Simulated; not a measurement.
# A defect in a wire: armchair graphene nanoribbon (N = 6, H edges), B and B in place of neighbours C and C, part 3 of 4

Wanted: the relaxed defect and the transmission past it, beside the channels of the perfect wire.

DFT PBE, plane waves, PAW; relaxation of a wire's period (the session's first sound run).

So far, conductance of the lead as this run defines it (G₀): step 3 (the perfect wire) 9.4e-10.

**4. Relaxing the junction**

This step: DFT PBE, plane waves, PAW; relaxation of a junction in a wire, ends held.

System of this step: armchair graphene nanoribbon (N = 6, H edges), B and B in place of neighbours C and C. The cell holds 112 atoms: 82 C, 28 H and 2 B. Cell: a = 15.002 Å, b = 7.000 Å, c = 30.183 Å, α = 90.0°, β = 90.0°, γ = 90.0°. Regions: held atoms, 64 atoms (48 C and 16 H); free atoms, 48 atoms (34 C, 12 H and 2 B). Vacuum lies along a and b. The structure's axis is c.

48 atoms at the defect are free to relax, while 64 stay where the perfect wire has them, so that the ends still repeat as a lead. The cutoff is set under the files' recommended one to save time.

input.yaml reads:

```yaml
crystal:
  lattice:
    - [15.002, 0.0, 0.0]
    - [0.0, 7.0, 0.0]
    - [0.0, 0.0, 30.1827202293]
  atoms:
    - { symbol: C, position: [0.296865116, 0.5, 0.001011032] }
    - { symbol: C, position: [0.458616958, 0.5, 6.2146e-05] }
    - { symbol: C, position: [0.623195498, 0.5, 0.999758743] }
    - { symbol: C, position: [0.296865116, 0.5, 0.046608016] }
    - { symbol: C, position: [0.458616958, 0.5, 0.047556902] }
    - { symbol: C, position: [0.623195498, 0.5, 0.047860304] }
    - { symbol: H, position: [0.767085672, 0.5, 0.055454004] }
    - { symbol: H, position: [0.232914328, 0.5, 0.063593615] }
    - { symbol: C, position: [0.376804502, 0.5, 0.071187315] }
    - { symbol: C, position: [0.541383042, 0.5, 0.071490717] }
    - { symbol: C, position: [0.703134884, 0.5, 0.072439603] }
    - { symbol: C, position: [0.376804502, 0.5, 0.119288876] }
    - { symbol: C, position: [0.541383042, 0.5, 0.118985473] }
    - { symbol: C, position: [0.703134884, 0.5, 0.118036587] }
    - { symbol: H, position: [0.232914328, 0.5, 0.126882576] }
    - { symbol: H, position: [0.767085672, 0.5, 0.135022186] }
    - { symbol: C, position: [0.296865116, 0.5, 0.143868175] }
    - { symbol: C, position: [0.458616958, 0.5, 0.142919288] }
    - { symbol: C, position: [0.623195498, 0.5, 0.142615886] }
    - { symbol: C, position: [0.296865116, 0.5, 0.189465158] }
    - { symbol: C, position: [0.458616958, 0.5, 0.190414045] }
    - { symbol: C, position: [0.623195498, 0.5, 0.190717447] }
    - { symbol: H, position: [0.767085672, 0.5, 0.198311147] }
    - { symbol: H, position: [0.232914328, 0.5, 0.206450758] }
    - { symbol: C, position: [0.376804502, 0.5, 0.214044458] }
    - { symbol: C, position: [0.541383042, 0.5, 0.21434786] }
    - { symbol: C, position: [0.703134884, 0.5, 0.215296746] }
    - { symbol: C, position: [0.376804502, 0.5, 0.262146019] }
    - { symbol: C, position: [0.541383042, 0.5, 0.261842616] }
    - { symbol: C, position: [0.703134884, 0.5, 0.26089373] }
[... 76 atom lines left out ...]
    - { symbol: C, position: [0.703134884, 0.5, 0.929582461] }
    - { symbol: C, position: [0.376804502, 0.5, 0.976431733] }
    - { symbol: C, position: [0.541383042, 0.5, 0.976128331] }
    - { symbol: C, position: [0.703134884, 0.5, 0.975179444] }
    - { symbol: H, position: [0.232914328, 0.5, 0.984025433] }
    - { symbol: H, position: [0.767085672, 0.5, 0.992165043] }
magnetization:
  spin_polarized: true
kpoints:
  mp_grid: { grid: [1, 1, 1] }
scf:
  occupations: { method: fermi_dirac, width: 0.1 }
hamiltonian:
  xc: pbe
relax:
  constraints:
    - { sites: [0, 1, 2, 3, 4, 5, 6, 7, 8, 9, 10, 11, 12, 13, 14, 15, 16, 17, 18, 19, 20, 21, 22, 23, 24, 25, 26, 27, 28, 29, 30, 31, 80, 81, 82, 83, 84, 85, 86, 87, 88, 89, 90, 91, 92, 93, 94, 95, 96, 97, 98, 99, 100, 101, 102, 103, 104, 105, 106, 107, 108, 109, 110, 111] }
  f_tol: 0.06
  max_steps: 35
basis:
  ecutwfc: "350 eV"
```

Launch:

```
dft run input.yaml --threads 4 --pin off --max-ram 16384MiB --backend cpu --events-out ev --progress --plain --runs-dir out
```

Numbers of over 12 decimals in the logs are rounded to 6 here.

The program printed:

```text
[...]
Crystal: 112 atoms, lattice volume = 3169.608 Å³
Basis set: ecut = 350 eV, 47165 PW (Γ), exchange–correlation on 192×90×384 points (8 copies of the dense FFT grid, shifted against one another)
Bands: 294, of which v1, the nominal top of the filled ones, is band 181 counted from 1 (180 counted from 0)
Symmetry: 2 space group operations
[...]
k-points: 1
[...]
Starting moments: Σ|m| = 0.2 μB on 1 of 112 sites
[...]
SCF iter   1: F=—  HF=-21394.751559 eV  |F-HF|=—  |Δ(HF+E_count)|=         —  Δρ=3.63e-2 (↑3.62e-2 ↓3.63e-2)  dr2=1.86e2  dr2_m=5.02e-3  M=0.007 μB ∫|m|=0.059 μB  β_m=0.30  ethr=3.10e-3  ⟨swp⟩=7.0  Hψ=2906  notcnv=0  defer=78
[...]
spin=Collinear: Resta preconditioning applied to the charge; magnetization (m = ρ↑ − ρ↓) channel mixes plain (no charge-response kernel on spin).
SCF iter   2: F=—  HF=-21350.334908 eV  |F-HF|=—  |Δ(HF+E_count)|=    4.44e1  Δρ=2.31e-2 (↑2.31e-2 ↓2.31e-2)  dr2=8.66e1  dr2_m=2.90e-3  M=0.017 μB ∫|m|=0.039 μB  β_m=0.30  ethr=3.10e-3  ⟨swp⟩=3.0  Hψ=1104  notcnv=0  defer=192
[...]
spin=Collinear: LDOS preconditioning applied to the charge; magnetization (m = ρ↑ − ρ↓) channel mixes plain (no charge-response kernel on spin).
SCF iter   3: F=—  HF=-21334.156790 eV  |F-HF|=—  |Δ(HF+E_count)|=    1.62e1  Δρ=1.46e-2 (↑1.45e-2 ↓1.46e-2)  dr2=3.55e1  dr2_m=1.54e-3  M=0.013 μB ∫|m|=0.033 μB  β_m=0.30  ethr=3.10e-3  ⟨swp⟩=4.0  Hψ=1102  notcnv=0  defer=178
[...]
SCF iter   8: F=—  HF=-21325.022195 eV  |F-HF|=—  |Δ(HF+E_count)|=   3.81e-3  Δρ=1.20e-4 (↑1.20e-4 ↓1.08e-4)  dr2=1.14e-3  dr2_m=8.17e-5  M=0.004 μB ∫|m|=0.016 μB  β_m=0.30  ethr=1.81e-6  ⟨swp⟩=2.0  Hψ=692  notcnv=0  defer=180
[...]
spin-set hold released at iteration 8 (site moments contracting): the magnetisation degrees of freedom join the quasi-Newton model from the next iteration; the mixer history was flushed
SCF iter   9: F=—  HF=-21325.022596 eV  |F-HF|=—  |Δ(HF+E_count)|=   4.01e-4  Δρ=8.32e-5 (↑8.32e-5 ↓7.83e-5)  dr2=4.79e-4  dr2_m=4.84e-5  M=0.003 μB ∫|m|=0.013 μB  β_m=0.57  ethr=3.14e-7  ⟨swp⟩=1.5  Hψ=608  notcnv=0  defer=180
[...]
SCF iter  13: F=-21325.023228 eV  HF=-21325.023228 eV  |F-HF|=3.86e-7  |Δ(HF+E_count)|=   1.04e-6  Δρ=2.74e-6 (↑2.74e-6 ↓2.68e-6)  dr2=2.04e-7  dr2_m=1.82e-7  M=0.000 μB ∫|m|=0.002 μB  ethr=6.06e-10  ⟨swp⟩=2.5  Hψ=922  notcnv=0
WARN: the starting moments were not kept: the SCF closed with an absolute magnetisation of 2.2e-3 μB, where they sum to 0.2 μB in size (1 site). That is at most 0.1 of that sum. Measured as dr2_m measures the in/out step, that magnetisation stands 1.2e-7 eV from none, at or under the dr2_threshold of 9.0e-5 eV: it is no larger than a step whose dr2_m would equal this threshold. The system may hold no moment; this SCF [...]
SCF 1 converged in 13 iterations: F = -21325.023228 eV  dr2 = 2.04e-7
[...]
relax step   1: F+E_penalty+E_count = -21325.02322849 eV  Δ(F+E_penalty+E_count) = +0.000e0 eV  max|allowed force component| = 4.399e0 eV/Å  Δτ_max = 0.0000 Å  (13 SCF iters, dr2 threshold 9.00e-5 eV, accepted)
[...]
Starting moments: Σ|m| = 0.2 μB on 1 of 112 sites; this step starts from the density that it was given
[...]
SCF iter   7: F=-21326.339468 eV  HF=-21326.339522 eV  |F-HF|=5.39e-5  |Δ(HF+E_count)|=   8.02e-7  Δρ=2.37e-5 (↑2.35e-5 ↓2.37e-5)  dr2=9.77e-5  dr2_m=1.06e-7  M=-0.000 μB ∫|m|=0.001 μB  ethr=2.76e-8  ⟨swp⟩=3.0  Hψ=1541  notcnv=0
the starting moments were not kept: the SCF closed with an absolute magnetisation of 1.1e-3 μB, where they sum to 0.2 μB in size (1 site). That is at most 0.1 of that sum. Measured as dr2_m measures the in/out step, that magnetisation stands 4.9e-8 eV from none, at or under the dr2_threshold of 1.0e-4 eV: it is no larger than a step whose dr2_m would equal this threshold.
SCF 2 converged in 7 iterations: F = -21326.339468 eV  dr2 = 9.77e-5
[...]
relax step   2: F+E_penalty+E_count = -21326.33946840 eV  Δ(F+E_penalty+E_count) = -1.316e0 eV  max|allowed force component| = 1.626e0 eV/Å  Δτ_max = 0.1948 Å  (7 SCF iters, dr2 threshold 1.00e-4 eV, accepted)
[...]
SCF iter   7: F=-21326.561666 eV  HF=-21326.561688 eV  |F-HF|=2.19e-5  |Δ(HF+E_count)|=   1.74e-6  Δρ=1.33e-5 (↑1.33e-5 ↓1.30e-5)  dr2=3.49e-5  dr2_m=6.20e-8  M=-0.000 μB ∫|m|=0.001 μB  ethr=2.76e-8  ⟨swp⟩=2.0  Hψ=1497  notcnv=0
[...]
SCF 3 converged in 7 iterations: F = -21326.561666 eV  dr2 = 3.49e-5
[...]
relax step   3: F+E_penalty+E_count = -21326.56166603 eV  Δ(F+E_penalty+E_count) = -2.222e-1 eV  max|allowed force component| = 1.445e0 eV/Å  Δτ_max = 0.2000 Å  (7 SCF iters, dr2 threshold 1.00e-4 eV, accepted)
[...]
relax step   4: F+E_penalty+E_count = -21326.69063366 eV  Δ(F+E_penalty+E_count) = -1.290e-1 eV  max|allowed force component| = 2.083e-1 eV/Å  Δτ_max = 0.0759 Å  (6 SCF iters, dr2 threshold 1.00e-4 eV, accepted)
[...]
relax step   5: F+E_penalty+E_count = -21326.69818411 eV  Δ(F+E_penalty+E_count) = -7.550e-3 eV  max|allowed force component| = 1.461e-1 eV/Å  Δτ_max = 0.0399 Å  (9 SCF iters, accepted)
SCF iter   1: F=—  HF=-21326.698867 eV  |F-HF|=—  |Δ(HF+E_count)|=         —  Δρ=1.41e-4 (↑1.41e-4 ↓1.41e-4)  dr2=1.35e-3  dr2_m=3.42e-8  M=-0.000 μB ∫|m|=0.000 μB  β_m=0.30  ethr=3.83e-6  ⟨swp⟩=3.5  Hψ=1205  notcnv=0  defer=184
[...]
SCF iter   7: F=-21326.699243 eV  HF=-21326.699243 eV  |F-HF|=4.95e-8  |Δ(HF+E_count)|=   3.49e-9  Δρ=5.67e-7 (↑5.63e-7 ↓5.67e-7)  dr2=7.97e-8  dr2_m=4.69e-11  M=-0.000 μB ∫|m|=0.000 μB  ethr=2.76e-11  ⟨swp⟩=4.0  Hψ=1528  notcnv=0
[...]
SCF 6 converged in 7 iterations: F = -21326.699243 eV  dr2 = 7.97e-8
relax step   6: F+E_penalty+E_count = -21326.69924265 eV  Δ(F+E_penalty+E_count) = -1.059e-3 eV  max|allowed force component| = 3.524e-2 eV/Å  Δτ_max = 0.0107 Å  (7 SCF iters, accepted)
SCF converged after 7 iterations
Magnetization: -0.0000 μB (181.0000 up, 181.0000 down)
Absolute magnetization: 0.0000 μB (∫|ρ↑−ρ↓|, with the PAW one-centre terms)
[...]
atom   6  C     -0.02007963     0.00000000    -0.03881551
  atom   7  H      0.03426171     0.00000000    -0.01637412
  atom   8  H     -0.03432822     0.00000000     0.01636737
  atom   9  C      0.01319487     0.00000000     0.07423735
  atom  10  C     -0.01365538     0.00000000     0.00573711
  atom  11  C     -0.00289719    -0.00000000     0.01348111
  atom  12  C      0.01472098    -0.00000000    -0.07773382
  atom  13  C     -0.01410907     0.00000000    -0.00813369
  atom  14  C     -0.00245098     0.00000000    -0.01759118
  atom  15  H     -0.03468378    -0.00000000    -0.01501728
  atom  16  H      0.03225381    -0.00000000     0.01795204
  atom  17  C     -0.01922751     0.00000000     0.03467136
  atom  18  C      0.04035889    -0.00000000     0.03728219
  atom  19  C     -0.02447306     0.00000000     0.05087076
  atom  20  C     -0.02934475     0.00000000    -0.04791987
  atom  21  C      0.07031186    -0.00000000    -0.05073792
  atom  22  C     -0.00830024    -0.00000000    -0.05723219
  atom  23  H      0.03555357     0.00000000    -0.02287212
  atom  24  H     -0.02805420     0.00000000     0.01460273
  atom  25  C      0.03055576    -0.00000000     0.11435239
  atom  26  C     -0.02731982     0.00000000     0.01302973
  atom  27  C      0.04112821     0.00000000    -0.01137167
  atom  28  C      0.12913068     0.00000000    -0.46978341
  atom  29  C      0.03086992     0.00000000    -0.27773189
  atom  30  C      0.11156936    -0.00000000    -0.27070731
  atom  31  H     -0.28864815     0.00000000    -0.29805621
  atom  32  H      0.01738154    -0.00000000     0.03186639
  atom  33  C      0.01154763     0.00000000    -0.00709000
  atom  34  C      0.00040655    -0.00000000    -0.00528359
  atom  35  C      0.00377636     0.00000000     0.00242363
  atom  36  C      0.01030393    -0.00000000     0.00492877
  atom  37  C      0.00504656     0.00000000    -0.01547765
  atom  38  C      0.00269472     0.00000000    -0.00084862
  atom  39  H      0.00028482    -0.00000000    -0.00073512
  atom  40  H      0.00196098     0.00000000     0.00027716
[...]
atom 101  C      0.02240191    -0.00000000    -0.02006327
  atom 102  C     -0.01991459    -0.00000000    -0.03340007
  atom 103  H      0.03274951     0.00000000    -0.01755721
  atom 104  H     -0.03571738    -0.00000000     0.01530746
  atom 105  C      0.01579263    -0.00000000     0.06113124
  atom 106  C     -0.00921518     0.00000000     0.00474237
  atom 107  C     -0.00771288    -0.00000000     0.01016659
  atom 108  C      0.01172120    -0.00000000    -0.07032222
  atom 109  C     -0.01119160     0.00000000    -0.00073338
  atom 110  C     -0.00992017    -0.00000000    -0.00399538
  atom 111  H     -0.03365048     0.00000000    -0.01633339
  atom 112  H      0.03496992     0.00000000     0.01649861
  max |Σ_I F_I| component: 1.37e-4 eV/Å
--- Relaxed structure (6 steps of the walk, 6 accepted, 0 SCFs on fresh bases) ---
  F+E_penalty+E_count = -21326.69924265 eV   max|allowed force component| = 3.524e-2 eV/Å
  atoms:
    - { symbol: C, position: [0.296865, 0.5, 0.001011032] }
    - { symbol: C, position: [0.458617, 0.5, 6.2146e-5] }
    - { symbol: C, position: [0.623195, 0.5, 0.999758743] }
    - { symbol: C, position: [0.296865, 0.5, 0.046608016] }
    - { symbol: C, position: [0.458617, 0.5, 0.047556902] }
    - { symbol: C, position: [0.623195, 0.5, 0.047860] }
    - { symbol: H, position: [0.767085672, 0.5, 0.055454004] }
    - { symbol: H, position: [0.232914, 0.5, 0.063593615] }
    - { symbol: C, position: [0.376805, 0.5, 0.071187315] }
    - { symbol: C, position: [0.541383, 0.5, 0.071491] }
    - { symbol: C, position: [0.703135, 0.5, 0.072440] }
    - { symbol: C, position: [0.376805, 0.5, 0.119288876] }
    - { symbol: C, position: [0.541383, 0.5, 0.118985] }
    - { symbol: C, position: [0.703135, 0.5, 0.118037] }
    - { symbol: H, position: [0.232914, 0.5, 0.126882576] }
    - { symbol: H, position: [0.767085672, 0.5, 0.135022186] }
    - { symbol: C, position: [0.296865, 0.5, 0.143868] }
    - { symbol: C, position: [0.458617, 0.5, 0.142919288] }
    - { symbol: C, position: [0.623195, 0.5, 0.142615886] }
    - { symbol: C, position: [0.296865, 0.5, 0.189465158] }
    - { symbol: C, position: [0.458617, 0.5, 0.190414] }
    - { symbol: C, position: [0.623195, 0.5, 0.190717447] }
    - { symbol: H, position: [0.767085672, 0.5, 0.198311147] }
    - { symbol: H, position: [0.232914, 0.5, 0.206451] }
    - { symbol: C, position: [0.376805, 0.5, 0.214044458] }
    - { symbol: C, position: [0.541383, 0.5, 0.21434786] }
    - { symbol: C, position: [0.703135, 0.5, 0.215296746] }
    - { symbol: C, position: [0.376805, 0.5, 0.262146019] }
    - { symbol: C, position: [0.541383, 0.5, 0.261842616] }
    - { symbol: C, position: [0.703135, 0.5, 0.26089373] }
    - { symbol: H, position: [0.232914, 0.5, 0.269739719] }
    - { symbol: H, position: [0.767085672, 0.5, 0.277879329] }
    - { symbol: C, position: [0.296543, 0.5, 0.286315] }
    - { symbol: C, position: [0.458607, 0.5, 0.285555] }
    - { symbol: C, position: [0.623333, 0.5, 0.285237] }
    - { symbol: C, position: [0.295724, 0.5, 0.331493] }
    - { symbol: C, position: [0.458756, 0.5, 0.332787] }
    - { symbol: C, position: [0.624039, 0.5, 0.333032] }
    - { symbol: H, position: [0.767702, 0.5, 0.341438] }
    - { symbol: H, position: [0.231521, 0.5, 0.348115] }
    - { symbol: C, position: [0.375709, 0.5, 0.356181] }
    - { symbol: C, position: [0.541622, 0.5, 0.356236] }
    - { symbol: C, position: [0.703142, 0.5, 0.357924] }
    - { symbol: C, position: [0.375252, 0.5, 0.403452] }
    - { symbol: C, position: [0.540514, 0.5, 0.403294] }
    - { symbol: C, position: [0.701749, 0.5, 0.403841] }
    - { symbol: H, position: [0.229610, 0.5, 0.406233] }
    - { symbol: H, position: [0.765583, 0.5, 0.421071] }
    - { symbol: C, position: [0.288883, 0.5, 0.427149] }
    - { symbol: C, position: [0.457129, 0.5, 0.425646] }
    - { symbol: C, position: [0.621918, 0.5, 0.428094] }
    - { symbol: C, position: [0.276317, 0.5, 0.471797] }
    - { symbol: B, position: [0.455850, 0.5, 0.475302] }
[...]
- { symbol: H, position: [0.768530, 0.5, 0.485112] }
    - { symbol: H, position: [0.206612, 0.5, 0.483036] }
    - { symbol: B, position: [0.360297, 0.5, 0.501058] }
[...]
- { symbol: H, position: [0.226215, 0.5, 0.559093] }
    - { symbol: H, position: [0.765074, 0.5, 0.564394] }
[...]
- { symbol: H, position: [0.765964, 0.5, 0.626628] }
    - { symbol: H, position: [0.230186, 0.5, 0.640035] }
[...]
- { symbol: H, position: [0.232732, 0.5, 0.698632] }
    - { symbol: H, position: [0.767248, 0.5, 0.706292] }
[...]
- { symbol: H, position: [0.767085672, 0.5, 0.769739719] }
    - { symbol: H, position: [0.232914, 0.5, 0.777879] }
[...]
- { symbol: H, position: [0.232914, 0.5, 0.84116829] }
    - { symbol: H, position: [0.767085672, 0.5, 0.849308] }
    - { symbol: C, position: [0.296865, 0.5, 0.858153889] }
    - { symbol: C, position: [0.458617, 0.5, 0.857205] }
    - { symbol: C, position: [0.623195, 0.5, 0.856901601] }
    - { symbol: C, position: [0.296865, 0.5, 0.903750873] }
    - { symbol: C, position: [0.458617, 0.5, 0.904699759] }
    - { symbol: C, position: [0.623195, 0.5, 0.905003161] }
    - { symbol: H, position: [0.767085672, 0.5, 0.912596861] }
    - { symbol: H, position: [0.232914, 0.5, 0.920736] }
    - { symbol: C, position: [0.376805, 0.5, 0.928330172] }
    - { symbol: C, position: [0.541383, 0.5, 0.928634] }
    - { symbol: C, position: [0.703135, 0.5, 0.929582461] }
    - { symbol: C, position: [0.376805, 0.5, 0.976431733] }
    - { symbol: C, position: [0.541383, 0.5, 0.976128331] }
    - { symbol: C, position: [0.703135, 0.5, 0.975179444] }
    - { symbol: H, position: [0.232914, 0.5, 0.984025433] }
    - { symbol: H, position: [0.767085672, 0.5, 0.992165043] }
[key lines of the parts left out:]
Free energy (F): -21326.699243 eV
Fermi energy:    -1.521037 eV
```

Elapsed: 2.8 min, on 4 threads of Arm Neoverse V1, shared host; peak memory 3.8 GiB.

Relaxation path:

```csv
step,energy less that of the first step (eV),largest force component (eV/Å)
1,0.0000,4.3995
2,-1.3162,1.6262
3,-1.5384,1.4453
4,-1.6674,0.2083
5,-1.6750,0.1461
6,-1.6760,0.0352
```

Forces are held to the 2 operations that the run works with; a distortion that breaks them can't arise in this run.

The atoms that moved most (Å):

```
atom      dx     dy      dz  length
 H56  -0.395  0.000  -0.276   0.481
 C52  -0.308  0.000  -0.102   0.325
 B57  -0.248  0.000   0.039   0.251
 H47  -0.050  0.000  -0.192   0.198
 C60  -0.124  0.000   0.097   0.158
 H72  -0.041  0.000   0.151   0.157
 C65  -0.099  0.000   0.118   0.154
 H63  -0.101  0.000   0.110   0.149
```

Numbers from this step:

```
energy at zero smearing : -21326.6834 eV
```

The largest force component on a free atom ends at 0.035 eV/Å, under the limit of 0.06. The first B ends nearest to C at 1.50 Å, C at 1.51 Å and B at 1.63 Å.

[end of part 3 of 4]

[Logs are printed without paths, hosts, clocks, repeated set-up lines and the standing remarks that a program may print on its own settings, such as how far it seeks lower states.]

[Hosts, paths, dates, database ids (printed as entryN), source tags and the programs' standing remarks are cut or masked in the printed files.]
